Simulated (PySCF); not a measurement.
Gas-phase reaction: 5 (CH3)3Si + 3 CH4 → 5 (CH3)3SiH + C3H7 (n-propyl)

Computed with PySCF and rigid-rotor harmonic-oscillator thermochemistry at 1 bar. † marks an energy on the PBE0/def2-TZVP geometry and frequencies; other levels use their own. CCSD(T) freezes the core. Open shells (unrestricted): (CH3)3Si (multiplicity 2), C3H7 (n-propyl) (multiplicity 2); the rest are closed-shell singlets. B3LYP is the form with VWN-RPA correlation. No R ln 2 is added for the mirror-image form of C3H7 (n-propyl). (CH3)3Si: computed as isolated molecules; such fragments, hydroxides, amides, oligomers or adducts are transient or little studied in the gas. CCSD(T) isn't extrapolated to the basis-set limit. The harmonic model lacks anharmonicity and excited electronic states, which grow with temperature; levels with a mode under 35 cm⁻¹ are left out. Internal rotation in (CH3)3Si, (CH3)3SiH, C3H7 (n-propyl) is treated as a harmonic vibration of one conformer, which makes the entropy rough.

| level | ΔE electronic, kJ | ΔH°(298 K), kJ | ΔS°(298 K), J/K | ΔG°(1800 K), kJ |
|---|---|---|---|---|
| B3LYP/def2-TZVP† | -497 | -511 | -301 | -14 |
| CCSD(T)/def2-SVP† | -528 | -542 | -301 | -45 |
| PBE0/def2-SVP† | -508 | -522 | -301 | -25 |
| PBE0/def2-TZVP | -494 | -508 | -301 | -11 |
| r2SCAN/def2-TZVP† | -486 | -500 | -301 | -3 |
ΔH° is lowest at CCSD(T)/def2-SVP† and highest at r2SCAN/def2-TZVP†. No reference value is set beside these.
